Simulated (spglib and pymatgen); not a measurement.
The cell below is in an arbitrary setting: basis, origin, orientation and order of atoms are not standard.

```xyz
28
Lattice="11.3766 6.4566 0.0000 -11.3766 0.0000 0.0000 -11.3766 -6.4566 5.0514" Properties=species:S:1:pos:R:3 pbc="T T T"
Ca    -6.9002    -2.4999     3.4677
Ca    -1.2118     3.9566     1.0580
Ca    -7.4781     0.7284     0.9420
Ca    -1.7898     0.7284     3.5836
Ge     2.2627     3.9566     0.6018
Ge   -14.8023    -2.4999     3.9238
Ge     0.4240     0.7284     1.3981
Ge    -5.2643     0.7284     3.1275
Mg    -4.3450     2.3425     1.0000
Mg   -10.0333    -0.8858     3.5256
Mg   -10.0333    -4.1141     3.5256
Mg    -4.3450    -0.8858     1.0000
O    -10.6830    -2.4999     4.7574
O     -9.1253    -2.4999     2.3608
O     -2.6592    -1.0921     4.7174
O     -9.3836     0.7284     2.2939
O    -11.7191    -0.6795     2.1917
O    -14.8136    -2.4999     2.1648
O     -3.6952     0.7284     2.2317
O     -8.3475    -3.9078     4.8596
O     -6.0308    -0.6795     2.3339
O    -10.9413    -5.7282     4.6904
O     -4.9947    -2.4999     4.8195
O    -16.6296    -5.7282     4.8865
O    -14.0358    -3.9078     4.7174
O     -0.3424     2.1362     2.1917
O     -6.0308     2.1362     2.3339
O     -8.3475    -1.0921     4.8596
```

Q: Find the space group, the conventional cell and the occupied Wyckoff positions.

A: Orthorhombic, point group mmm, Pearson symbol oP28; the primitive cell holds 28 atoms. Sites, in one of the equivalent choices of origin:

Space group Pnma (No. 62); a = 11.3766 Å, b = 6.4566 Å, c = 5.0514 Å, α = β = γ = 90.00°

```
atom  site  symmetry       x       y       z
----  ----  --------  ------  ------  ------
Ca      4c       .m.  0.2246  0.2500  0.5115
Mg      4a        -1  0.0000  0.0000  0.0000
Ge      4c       .m.  0.4192  0.2500  0.0788
O       8d         1  0.3518  0.0319  0.2359
O       4c       .m.  0.0571  0.2500  0.2439
O       4c       .m.  0.0798  0.7500  0.2306
```

Coordinates from mp-558362 of the Materials Project (computed, not measured). Analysis: spglib and pymatgen, 0.01 Å.
